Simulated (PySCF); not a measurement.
Gas-phase reaction: 2 SiHF → SiF2 + SiH2

Computed with PySCF (xtb for GFN2) and rigid-rotor harmonic-oscillator thermochemistry at 1 bar. † marks an energy on the PBE0/def2-TZVP geometry and frequencies; other levels use their own. MP2 freezes the core. 6-31G* has spherical d functions here. All species are closed-shell singlets. B3LYP is the form with VWN-RPA correlation. SiHF: computed as isolated molecules; such fragments, hydroxides, amides, oligomers or adducts are transient or little studied in the gas. MP2 isn't extrapolated to the basis-set limit; its ΔH°(298 K) is -53.3 kJ in def2-SVP and -53.9 kJ in def2-TZVPP. The harmonic model lacks anharmonicity and excited electronic states, which grow with temperature; levels with a mode under 35 cm⁻¹ are left out.

| level | ΔE electronic, kJ | ΔH°(298 K), kJ | ΔS°(298 K), J/K | ΔG°(600 K), kJ |
|---|---|---|---|---|
| B3LYP/6-31G* | -55 | -55 | -14 | -47 |
| BLYP/def2-TZVP† | -47 | -48 | -14 | -40 |
| GFN2-xTB | 8 | 6 | -15 | 15 |
| HF/def2-TZVP† | -49 | -49 | -14 | -42 |
| MP2/def2-SVP† | -53 | -53 | -14 | -45 |
| PBE0/def2-SVP† | -51 | -52 | -14 | -44 |
ΔH° is lowest at B3LYP/6-31G* and highest at GFN2-xTB. No reference value is set beside these.
